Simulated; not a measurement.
**GaAs1-xSbx: energy of mixing**

What does it cost to mix the two end members?

Calculated with an electronic-structure code, PBEsol, PAW files of the set soft_1, cutoff 600 eV, Fermi–Dirac smearing 0.02 eV, k-mesh 4×4×4, no spin polarisation, no spin-orbit coupling.

Each composition is one ordered cell of the zinc blende structure with 8 sites to fill (x is the share of Sb on the As sites), chosen so that its near-neighbour pairs are as close to random as the cell allows, with cell and atoms relaxed. The cell at x = 0.125: a = 8.0881 Å, b = 8.0881 Å, c = 8.0881 Å, α = 60.00°, β = 60.00°, γ = 60.00°.

```
atom       x       y       z
  Sb  0.3750  0.3750  0.3750
  As  0.3750  0.3750  0.8750
  As  0.3750  0.8750  0.3750
  As  0.3750  0.8750  0.8750
  As  0.8750  0.3750  0.3750
  As  0.8750  0.3750  0.8750
  As  0.8750  0.8750  0.3750
  As  0.8750  0.8750  0.8750
  Ga  0.9997  0.9997  0.9997
  Ga  0.9997  0.9997  0.5009
  Ga  0.9997  0.5009  0.9997
  Ga  0.9864  0.5045  0.5045
  Ga  0.5009  0.9997  0.9997
  Ga  0.5045  0.9864  0.5045
  Ga  0.5045  0.5045  0.9864
  Ga  0.5045  0.5045  0.5045
```

| x | formula | space group | mixing energy for each mixed site (meV) |
| --- | --- | --- | --- |
| 0 | GaAs | F-43m | 0.0 |
| 0.125 | Ga8SbAs7 | F-43m | 33.0 |
| 0.25 | Ga4SbAs3 | Amm2 | 54.2 |
| 0.5 | Ga2SbAs | Ima2 | 66.2 |
| 0.625 | Ga8Sb5As3 | R3m | 62.4 |
| 0.75 | Ga4Sb3As | Amm2 | 47.5 |
| 0.875 | Ga8Sb7As | F-43m | 26.2 |
| 1 | GaSb | F-43m | 0.0 |

**Question.** Fit the trend and give the value at x = 0.375, a row left out above.

The law is y = (1 − x) y0 + x y1 − b x(1 − x). With w = x(1 − x) and δ the distance of each inner row from the straight line, b = −Σδw/Σw².

```csv
x,w,δ
0.125,0.1094,33.0
0.25,0.1875,54.2
0.5,0.2500,66.2
0.625,0.2344,62.4
0.75,0.1875,47.5
0.875,0.1094,26.2
```

Σδw = 56.72 and Σw² = 0.2117, so b = −268 meV. At x = 0.375 the law gives 62.8 meV. The run itself gives 66.4 meV, so the estimate misses by 3.6 meV; the fitted rows themselves lie up to 4.0 meV off the law.

The interaction parameter of a regular solution is Ω = −b = 268 meV for each mixed site. It is positive, and Ω/2k_B = 1555 K is the top of the miscibility gap in that model, a rough figure that leaves out vibrations, ordering and substrate strain.

One small ordered cell stands for each composition, so a random alloy may differ.

Measured cost of this study's runs, whether or not they are used above (PBEsol, 16 atoms, k-mesh 4×4×4, cutoff 600 eV), on shared hosts:

| run | formula | hardware | wall time |
| --- | --- | --- | --- |
| cell relaxation and bands | GaAs | 4 threads of Arm Neoverse V1 | 2.1 min |
| cell relaxation and bands | Ga8SbAs7 | 4 threads of Arm Neoverse V1 | 3.2 min |
| cell relaxation and bands | Ga4SbAs3 | 4 threads of Arm Neoverse V1 | 6.8 min |
| cell relaxation | Ga8Sb3As5 | 4 threads of Arm Neoverse V1 | 3.1 min |
| cell relaxation and bands | Ga2SbAs | 4 threads of Arm Neoverse V1 | 7.9 min |
| cell relaxation | Ga8Sb5As3 | 4 threads of Arm Neoverse V2 | 3.4 min |
| cell relaxation and bands | Ga4Sb3As | 4 threads of Arm Neoverse N1 | 16 min |
| cell relaxation | Ga8Sb7As | 4 threads of Intel Xeon at 2.60GHz (Ice Lake) | 73 s |
| cell relaxation | GaSb | 4 threads of Arm Neoverse V2 | 71 s |

[Logs are printed without paths, hosts, clocks, repeated set-up lines and the standing remarks that a program may print on its own settings, such as how far it seeks lower states.]
